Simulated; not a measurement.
The gradient vanishes at this geometry of Ga(Me)3(NH3) (point group C3v).

```xyz
17

Ga    -0.2440     0.1212     0.2059
C      0.0344     2.0850    -0.1292
H      1.0366     2.4160     0.1576
H     -0.6759     2.6713     0.4607
H     -0.1248     2.3527    -1.1777
C      0.4282    -0.6416     1.9417
H      1.4227    -0.2674     2.2009
H      0.4700    -1.7344     1.9250
H     -0.2412    -0.3607     2.7598
C     -1.8290    -0.7652    -0.6594
H     -2.7467    -0.4933    -0.1301
H     -1.7580    -1.8563    -0.6344
H     -1.9585    -0.4568    -1.7007
N      1.3530    -0.6716    -1.1418
H      1.3719    -1.6863    -1.1216
H      2.2667    -0.3341    -0.8560
H      1.1949    -0.3786    -2.1007
```
Charge 0, spin multiplicity 1.

Question: Minimum or saddle, according to B3LYP (VWN5)/def2-TZVP, unrestricted?

Answer: Minimum. Vibrational wavenumbers (cm⁻¹): 59, 96, 100, 100, 123, 123 (the lowest ones). No other multiplicity that converged ends lower. At this point <S²> = 0.00.
